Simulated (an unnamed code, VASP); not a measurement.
# SnTe2 in two plane-wave programs

One calculation is typed for both programs; each brings its own data sets. How far apart do they land? The cell is taken from a series of runs on this material, whose earlier steps may have relaxed, scaled, displaced or heated it; both programs get it as it stands.

Calculated with the unnamed code; plane waves, with VASP 6.6.1 beside it; PBEsol.

## Step 1: Set-up

The cell holds 6 atoms: 2 Sn and 4 Te. Its edges and angles: a = 3.711 Å, b = 6.427 Å, c = 32.576 Å, α = 90.0°, β = 90.0°, γ = 90.0°. It derives from SnTe2. Vacuum lies along c.

As a file:

```cif
data_structure
_symmetry_space_group_name_H-M 'P 1'
_symmetry_Int_Tables_number 1
_cell_length_a 3.7108
_cell_length_b 6.4273
_cell_length_c 32.5759
_cell_angle_alpha 90.000
_cell_angle_beta 90.000
_cell_angle_gamma 90.000
_cell_volume 776.96
loop_
_atom_site_label
_atom_site_type_symbol
_atom_site_fract_x
_atom_site_fract_y
_atom_site_fract_z
_atom_site_occupancy
Sn1 Sn 0.00000 0.33333 0.30698 1
Sn2 Sn 0.50000 0.83333 0.30698 1
Te3 Te 0.50000 0.16667 0.37246 1
Te4 Te 0.00000 0.66667 0.37246 1
Te5 Te 0.50000 0.16667 0.24149 1
Te6 Te 0.00000 0.66667 0.24149 1
```

## Step 2: VASP: single point, PBEsol, pair 1

With cell and atoms fixed, the geometry can't cause a difference; cores, projectors, grids and the points listed under the comparison can.

Lines of VASP's logs that name or quote its potential files are left out.

Contents of INCAR:

```
SYSTEM = SnTe2
PREC = Accurate
ENCUT = 400
EDIFF = 1E-06
NELM = 120
ISMEAR = 1
SIGMA = 0.2
LREAL = .FALSE.
ALGO = Normal
GGA = PS
NBANDS = 32
LORBIT = 11
LWAVE = .FALSE.
LCHARG = .FALSE.
ISIF = 2
LDIPOL = .TRUE.
IDIPOL = 3
DIPOL = 0.5 0.5 0.307
LVHAR = .TRUE.
LASPH = .TRUE.
GGA_COMPAT = .FALSE.
NELMDL = -8
KPAR = 2
```

Contents of POSCAR:

```
SnTe2
1.0
    3.7108259087      0.0000000000      0.0000000000
    0.0000000000      6.4273390120      0.0000000000
    0.0000000000      0.0000000000     32.5758524092
Sn Te
2 4
Direct
    0.0000000000      0.3333333333      0.3069758506
    0.5000000000      0.8333333333      0.3069758506
    0.5000000000      0.1666666667      0.3724626890
    0.0000000000      0.6666666667      0.3724626890
    0.5000000000      0.1666666667      0.2414890122
    0.0000000000      0.6666666667      0.2414890122
```

Contents of KPOINTS:

```
Automatic mesh
0
Gamma
10 6 1
0 0 0
```

The projector-augmented-wave data sets are Sn_d and Te (PBE family, release 64).

Launch:

```console
$ mpirun -np 2 vasp_std
```

Numbers of over 12 decimals in the logs are rounded to 6 here.

The log of the run:

```text
[banner, memory and clock lines left out]
running    2 mpi-ranks, on    1 nodes
 distrk:  each k-point on    1 cores,    2 groups
 distr:  one band on    1 cores,    1 groups

 POSCAR found type information on POSCAR SnTe
 POSCAR found :  2 types and       6 ions
|                                                                             |
|               ----> ADVICE to this user running VASP <----                  |
|                                                                             |
|     You enforced a specific xc type in the INCAR file but a different       |
|     [... a line on the potential file left out ...]
|     I HOPE YOU KNOW WHAT YOU ARE DOING!                                     |
|                                                                             |

 LDA part: xc-table for (Slater+PW92), standard interpolation
 POSCAR, INCAR and KPOINTS ok, starting setup
 FFT: planning ... GRIDC
 FFT: planning ... GRID_SOFT
 FFT: planning ... GRID
 WAVECAR not read
 entering main loop
       N       E                     dE             d eps       ncg     rms          rms(c)
DAV:   1     0.331561762276E+03    0.33156E+03   -0.18174E+04  2008   0.996E+02
DAV:   2     0.127577144711E+02   -0.31880E+03   -0.31397E+03  2056   0.238E+02
DAV:   3    -0.206825249881E+02   -0.33440E+02   -0.33198E+02  1920   0.945E+01
DAV:   4    -0.219513801515E+02   -0.12689E+01   -0.12663E+01  2064   0.215E+01
DAV:   5    -0.219903649768E+02   -0.38985E-01   -0.38980E-01  2144   0.377E+00
DAV:   6    -0.219921412004E+02   -0.17762E-02   -0.17762E-02  2296   0.723E-01
DAV:   7    -0.219921901040E+02   -0.48904E-04   -0.48903E-04  2352   0.106E-01
DAV:   8    -0.219921920726E+02   -0.19686E-05   -0.19682E-05  2080   0.181E-02    0.104E+01
DAV:   9    -0.218829222410E+02    0.10927E+00   -0.12507E-01  1960   0.308E+00    0.590E+00
DAV:  10    -0.218421163491E+02    0.40806E-01   -0.15714E-01  1864   0.249E+00    0.309E-01
DAV:  11    -0.218414895215E+02    0.62683E-03   -0.20797E-02  1816   0.116E+00    0.379E-01
DAV:  12    -0.218413294020E+02    0.16012E-03   -0.80543E-04  2072   0.181E-01    0.244E-01
DAV:  13    -0.218410735028E+02    0.25590E-03   -0.15986E-04  2048   0.651E-02    0.107E-01
DAV:  14    -0.218408423180E+02    0.23118E-03   -0.33463E-04  1832   0.650E-02    0.654E-02
[...]
DAV:  19    -0.218414511859E+02   -0.45673E-04   -0.85479E-07  1408   0.516E-03    0.292E-03
DAV:  20    -0.218415098067E+02   -0.58621E-04   -0.18540E-06  1360   0.308E-03    0.248E-03
DAV:  21    -0.218415158443E+02   -0.60377E-05   -0.68739E-08  1264   0.115E-03    0.167E-03
DAV:  22    -0.218415246675E+02   -0.88231E-05   -0.10831E-07  1200   0.120E-03    0.885E-04
DAV:  23    -0.218415285493E+02   -0.38818E-05   -0.58616E-08  1216   0.666E-04    0.628E-04
DAV:  24    -0.218415303266E+02   -0.17773E-05   -0.22379E-08  1152   0.469E-04    0.167E-04
DAV:  25    -0.218415314368E+02   -0.11102E-05   -0.17886E-08  1168   0.367E-04    0.116E-04
DAV:  26    -0.218415322040E+02   -0.76718E-06   -0.85611E-09  1144   0.327E-04
   1 F= -.21841532E+02 E0= -.21837684E+02  d E =-.115447E-01
```

OUTCAR, selected parts (step 2):

```text
ion  position               nearest neighbor table
   1  0.000  0.333  0.307-   5 3.02   5 3.02   3 3.02   3 3.02   6 3.02   4 3.02   2 3.71   2 3.71
                             2 3.71   2 3.71
   2  0.500  0.833  0.307-   6 3.02   6 3.02   4 3.02   4 3.02   5 3.02   3 3.02   1 3.71   1 3.71
                             1 3.71   1 3.71
   3  0.500  0.167  0.372-   1 3.02   1 3.02   2 3.02
   4  0.000  0.667  0.372-   2 3.02   2 3.02   1 3.02
   5  0.500  0.167  0.241-   1 3.02   1 3.02   2 3.02
   6  0.000  0.667  0.241-   2 3.02   2 3.02   1 3.02

  LATTYP: Found a simple orthorhombic cell.
 ALAT       =     3.7108259087
 B/A-ratio  =     1.7320508076
 C/A-ratio  =     8.7785989455

 Subroutine GETGRP returns: Found  4 space group operations
 (whereof  2 operations were pure point group operations)

The static configuration has the point symmetry C_1h.
 The point group associated with its full space group is C_2v.

 Found     24 irreducible k-points:

   k-points           NKPTS =     24   k-points in BZ     NKDIM =     24   number of bands    NBANDS=     32

   dimension x,y,z NGX =    24 NGY =   42 NGZ =  216
   dimension x,y,z NGXF=    48 NGYF=   84 NGZF=  432

   ENCUT  =  400.0 eV  29.40 Ry    5.42 a.u.   6.05 10.48 53.12*2*pi/ulx,y,z

   NELECT =      52.0000    total number of electrons

 k-points in reciprocal lattice and weights: Automatic mesh
   0.00000000  0.00000000  0.00000000       0.017
   0.10000000  0.00000000  0.00000000       0.033
   0.20000000  0.00000000  0.00000000       0.033
   0.30000000  0.00000000  0.00000000       0.033
   0.40000000  0.00000000  0.00000000       0.033
   0.50000000  0.00000000  0.00000000       0.017
   0.00000000  0.16666667  0.00000000       0.033
   0.10000000  0.16666667  0.00000000       0.067
   0.20000000  0.16666667  0.00000000       0.067
[...]
0.40000000  0.50000000  0.00000000       0.033
   0.50000000  0.50000000  0.00000000       0.017

 dipolmoment           0.000000      0.000000      0.000006 electrons x Angstroem

 average (electrostatic) potential at core
       1-108.8801       2-108.8801       3 -96.3468       4 -96.3468       5 -96.3468
       6 -96.3468

 E-fermi :  -2.2280

 k-point     1 :       0.0000    0.0000    0.0000
  band No.  band energies     occupation
    ...
     19      -5.3339      2.00000
     20      -3.6886      2.00000
     21      -3.3956      2.00000
     22      -3.3093      2.00000
     23      -2.3291      1.74617
     24      -1.6665     -0.00053
     25      -1.4545     -0.00000
     26      -1.4518     -0.00000
     27      -0.9599     -0.00000
     28      -0.9569     -0.00000
    ...

 k-point     2 :       0.1000    0.0000    0.0000
  band No.  band energies     occupation
    ...
     20      -4.2987      2.00000
     21      -3.3296      2.00000
     22      -3.3026      2.00000
     23      -2.9720      2.00000
     24      -2.5287      2.05502
     25      -1.7014     -0.00125
     26      -1.6513     -0.00035
     27      -1.1782     -0.00000
     28      -1.0984     -0.00000
     29      -0.0352     -0.00000
    ...

 k-point     3 :       0.2000    0.0000    0.0000
  band No.  band energies     occupation
    ...
     22      -3.8158      2.00000
     23      -3.1223      2.00000
     24      -3.0933      2.00000
     25      -2.9193      2.00001
     26      -2.4631      2.07012
     27      -1.5504     -0.00002
     28      -1.0609     -0.00000
     29      -0.7428     -0.00000
     30       0.9663     -0.00000
     31       1.2969     -0.00000
    ...

  Total        0.0166959      0.4009324     -0.2699664      0.0000000      0.0000000      0.0000000
  in kB        0.0344288      0.8267690     -0.5567020      0.0000000      0.0000000      0.0000000
  external PRESSURE =       0.1014986 kB  Pullay stress =       0.0000000 kB

  energy-cutoff  :      400.00
  volume of cell :      776.96
      direct lattice vectors                 reciprocal lattice vectors
     3.710825909  0.000000000  0.000000000     0.269481788  0.000000000  0.000000000
     0.000000000  6.427339012  0.000000000     0.000000000  0.155585383  0.000000000
     0.000000000  0.000000000 32.575852409     0.000000000  0.000000000  0.030697585

 POSITION                                       TOTAL-FORCE (eV/Angst)
 -----------------------------------------------------------------------------------
      0.00000      2.14245     10.00000         0.000000      0.008352     -0.000000
      1.85541      5.35612     10.00000        -0.000000      0.008352     -0.000000
      1.85541      1.07122     12.13329         0.000000     -0.004176     -0.025950
      0.00000      4.28489     12.13329         0.000000     -0.004176     -0.025950
      1.85541      1.07122      7.86671         0.000000     -0.004176      0.025950
      0.00000      4.28489      7.86671         0.000000     -0.004176      0.025950
 -----------------------------------------------------------------------------------
    total drift:                                0.000000      0.000003      0.000378

  FREE ENERGIE OF THE ION-ELECTRON SYSTEM (eV)
  ---------------------------------------------------
  free  energy   TOTEN  =       -21.8415322040 eV

  energy  without entropy=      -21.8299874981  energy(sigma->0) =      -21.83768397

 vacuum level on the upper side and lower side of the slab         2.667         2.667

 total charge
# of ion       s       p       d       tot
------------------------------------------
    1        1.265   0.900  10.021  12.186
    2        1.265   0.900  10.021  12.186
    3        1.414   1.855   0.031   3.301
    4        1.414   1.855   0.031   3.301
    5        1.414   1.855   0.031   3.301
    6        1.414   1.855   0.031   3.301
--------------------------------------------------
tot          8.186   9.221  20.168  37.575

[... 3 further parts left out ...]
```

The run ends at a pressure of 0.01 GPa, with forces up to 0.026 eV/Å.

## Step 3: unnamed code: single point, PBEsol, pair 1

The unnamed code runs on its PAW soft_1 files.

The same cell, functional, mesh and smearing now go to the unnamed code, which takes its cutoff from its data sets.

Contents of input.yaml:

```yaml
crystal:
  lattice:
    - [3.7108259087, 0.0, 0.0]
    - [0.0, 6.427339012, 0.0]
    - [0.0, 0.0, 32.5758524092]
  atoms:
    - { symbol: Sn, position: [0.0, 0.3333333333, 0.3069758506] }
    - { symbol: Sn, position: [0.5, 0.8333333333, 0.3069758506] }
    - { symbol: Te, position: [0.5, 0.1666666667, 0.372462689] }
    - { symbol: Te, position: [0.0, 0.6666666667, 0.372462689] }
    - { symbol: Te, position: [0.5, 0.1666666667, 0.2414890122] }
    - { symbol: Te, position: [0.0, 0.6666666667, 0.2414890122] }
  periodic: [true, true, false]
kpoints:
  mp_grid: { grid: [10, 6, 1] }
hamiltonian:
  xc: pbesol
  pseudopotentials: { kind: paw, paw: { folder: soft_1 }, xc_functional: pbe }
scf:
  occupations: { method: methfessel_paxton, width: 0.2 }
output:
  forces: true
  stress: true
  eigenvalues: true
```

Launch:

```console
$ dft run input.yaml --threads 4 --pin off --max-ram 16384MiB --backend cpu --events-out ev --progress --plain --runs-dir out
```

The log of the run:

```text
Engine: dft, aarch64-unknown-linux-gnu
Pseudopotentials: kind: paw
Pseudopotential: Sn, paw, valence charge 14, recommended cutoff 420 eV (normal), soft_1/Sn.paw
Pseudopotential: Te, paw, valence charge 16, recommended cutoff 420 eV (normal), soft_1/Te.paw
Functional definition: PBEsol
  exchange = pbesol_x
  correlation = pbesol_c
Crystal: 6 atoms, lattice volume = 776.958 Å³
Basis set: ecut = 420 eV, 15241 PW (Γ), exchange–correlation on 50×90×450 points (8 copies of the dense FFT grid, shifted against one another)
Bands: 56, of which v1, the nominal top of the filled ones, is band 46 counted from 1 (45 counted from 0)
Symmetry: 8 space group operations
Space group: P-6m2 (ITA 187), of the structure as read, at distance tolerance 9.2e-5 Å
k-points: 24 of 60 (time reversal used)
Non-local potential: Sn, projectors of the file, l = 0: 2, l = 1: 2, l = 2: 2, l = 3: 1
Non-local potential: Te, projectors of the file, l = 0: 2, l = 1: 2, l = 2: 2, l = 3: 1
PAW form: soft (Blöchl's): semilocal exchange-correlation on the pseudo side does not see the compensation charge
PAW frozen core: Sn, regenerated for the run's functional, and the local potential with it (the file was generated under x = pbe(κ = 0.804, μ = 0.219515), c = pbe(β = 0.066725))
PAW frozen core: Te, regenerated for the run's functional, and the local potential with it (the file was generated under x = pbe(κ = 0.804, μ = 0.219515), c = pbe(β = 0.066725))
PAW one-centre angular grid: Sn, 590 points (default); XC on 64 Gauss nodes
PAW one-centre angular grid: Te, 590 points (default); XC on 64 Gauss nodes
Initial density: superposition of atomic densities (neutral atoms: chi_scale 0, normalization atom)
Initial wavefunctions: pseudopotential atomic-orbital guess
Functional: x = pbesol(κ = 0.804, μ = 0.123457), c = pbesol(β = 0.046)
iter 1 solved again at ethr=5.37e-4 eV; its pass at ethr=3.10e-3 eV (dr2=4.94e-1 eV) is discarded
SCF iter   1: F=—  HF=-39505.481920 eV  |F-HF|=—  |Δ(HF+E_count)|=         —  Δρ=6.27e-3  dr2=5.11e-1  ethr=5.37e-4  ⟨swp⟩=1.8  Hψ=10445  notcnv=0
preconditioner: auto → LDOS  [metal: Δε(μ)=0.048 eV  Ē_g=8.256 eV  σ=0.200 eV  W_gap=0.20  n_scr=70 (ndim 8)  ℏωp=7.5 eV  f_vac=0.736  D(μ)=4.43/eV (n_scr^D=16)  β→1.0]
SCF iter   2: F=—  HF=-39505.357091 eV  |F-HF|=—  |Δ(HF+E_count)|=   1.25e-1  S|Δr|=    0.00e0  Δρ=3.06e-3  dr2=1.16e-1  ethr=5.37e-4  ⟨swp⟩=4.4  Hψ=4088  notcnv=0  defer=24
SCF iter   3: F=—  HF=-39505.340672 eV  |F-HF|=—  |Δ(HF+E_count)|=   1.64e-2  S|Δr|=    0.00e0  Δρ=1.25e-3  dr2=1.86e-2  ethr=1.26e-4  ⟨swp⟩=3.0  Hψ=2833  notcnv=0  defer=32
SCF iter   4: F=—  HF=-39505.335149 eV  |F-HF|=—  |Δ(HF+E_count)|=   5.52e-3  S|Δr|=    0.00e0  Δρ=2.63e-4  dr2=8.40e-4  ethr=2.02e-5  ⟨swp⟩=4.0  Hψ=3402  notcnv=0  defer=35
SCF iter   5: F=—  HF=-39505.334856 eV  |F-HF|=—  |Δ(HF+E_count)|=   2.93e-4  S|Δr|=    0.00e0  Δρ=5.73e-5  dr2=4.88e-5  ethr=9.13e-7  ⟨swp⟩=3.7  Hψ=3064  notcnv=0  defer=35
SCF iter   6: F=—  HF=-39505.334693 eV  |F-HF|=—  |Δ(HF+E_count)|=   1.63e-4  S|Δr|=    0.00e0  Δρ=1.07e-5  dr2=1.22e-6  ethr=5.31e-8  ⟨swp⟩=3.8  Hψ=3008  notcnv=0  defer=47
SCF iter   7: F=-39505.334695 eV  HF=-39505.334695 eV  |F-HF|=1.55e-8  |Δ(HF+E_count)|=   1.05e-6  S|Δr|=    0.00e0  Δρ=2.94e-6  dr2=7.64e-8  ethr=1.09e-10  ⟨swp⟩=20.2  Hψ=9511  notcnv=0
SCF 1 converged in 7 iterations: F = -39505.334695 eV  dr2 = 7.64e-8
  greatest PAW one-centre occupation: 0.998 electrons in one spin orbital (limit 2), on the Te atom at site 3 (counted from 0), in its partial waves of l = 2
SCF converged after 7 iterations
Stability not checked: this state was not tested for a lower state beside it, because cold or Methfessel-Paxton smearing, or corrected tetrahedra, fill the levels in a way that the test cannot read (fill_not_monotonic; see scf.lower_state_search)
Free energy (F): -39505.334695 eV
Harris-Foulkes:  -39505.334695 eV  (|F-HF|=1.55e-8)
Internal energy: -39505.323001 eV  (E = F + TS)
E sigma→0 (E₀):  -39505.331771 eV
Entropy (-TS):   -0.011693 eV (-1.949 meV/atom)
Fermi energy:    -4.895615 eV
--- Per-component energies (eV) ---
  E_band       = -2497.385380
  E_kinetic    = 1024.666338
  E_local      = -201383.087701  (includes V_loc(G=0)·N_el)
  E_nonlocal   = 564.166457
  E_hartree    = 100043.512345
  E_xc         = -735.858522
  E_vxc        = -568.445668  (∫ρ·V_xc dr)
  E_paw        = -26960.153021  (= ΣΔE_a)
  E_vpaw       = -2221.691412  (= ΣTr[D̂ρ^β])
  E_aug_tail   = 0.000911  (compensation charges beyond the density's cutoff)
  E_ewald      = 87939.361267
  E_core_change = 2.068924  (= ΣΔE_core)
  E_smearing   = -0.011693  (= −TS)
  E_closure    = 0.000000  (closes the sum)
  Σ components = -39505.334695   (vs F -39505.334695, Δ=0.00e0)
--- Forces (eV/Å), atoms counted from 1 ---
  atom   1  Sn     0.00000000     0.00814602     0.00000000
  atom   2  Sn     0.00000000     0.00814602     0.00000000
  atom   3  Te     0.00000000    -0.00406556    -0.03739531
  atom   4  Te     0.00000000    -0.00406556    -0.03739531
  atom   5  Te     0.00000000    -0.00406556     0.03739531
  atom   6  Te     0.00000000    -0.00406556     0.03739531
  max |Σ_I F_I| component: 2.98e-5 eV/Å
--- 2D stress c σ (N/m, compression-positive) ---
        0.011380      -0.000000       0.000000
       -0.000000       0.269664       0.000000
        0.000000       0.000000       0.000000
  P = ½ c Tr σ = 0.1405 N/m
--- Band table (eV; the first three rows and the last of 24) ---
  k-point 0: bands = [... 42 lower, -4.9964, -4.3317, -4.1212, -4.1185, -3.6291, -3.6261, -2.9014, -2.1177, ... 6 higher]
  k-point 1: bands = [... 42 lower, -5.1549, -4.9243, -4.3257, -4.2801, -3.8637, -3.7498, -2.8712, -1.8378 (-1.8377°), ... 6 higher]
  k-point 2: bands = [... 42 lower, -5.5466, -5.1096, -4.7891, -4.7173, -4.0495, -3.8270, -2.7952, -1.9709, ... 6 higher]
  k-point 23: bands = [... 42 lower, -6.0570, -6.0570, -5.9799, -5.9799, -4.9949, -4.9949, -2.9016, -2.9016, ... 6 higher]
  ° read free of the cell's end (the report's vacuum.weakly_bound_levels)
```

It took 32 s on 4 threads of Arm Neoverse V1, shared host; peak memory 1.5 GiB.

## Step 4: Comparison

Known differences besides the potentials themselves: the unnamed code cuts the interaction across the vacuum, VASP repeats the sheet with a dipole correction (LDIPOL); the data sets hold 92 valence electrons in the unnamed code (on its PAW soft_1 files) and 52 in VASP; the cutoff is 420 eV in the unnamed code and 400 eV in VASP; the unnamed code makes its cores anew for this functional, VASP keeps those of its PBE data sets. Total energies have different zeros and are not compared.

The largest component of a force difference here is 11 meV/Å. Where the cell holds vacuum, a pressure given here is an average over it and none of the material.

(Continued in part 2 of 2.)

[Lines on the potential files, build, host, timing and source positions are cut from VASP's logs without a mark.]

[Logs are printed without paths, hosts, clocks, repeated set-up lines and the standing remarks that a program may print on its own settings, such as how far it seeks lower states.]

[Hosts, paths, dates, database ids (printed as entryN), source tags and the programs' standing remarks are cut or masked in the printed files.]

[VASP runs that did not converge can be left out without a line of their own.]
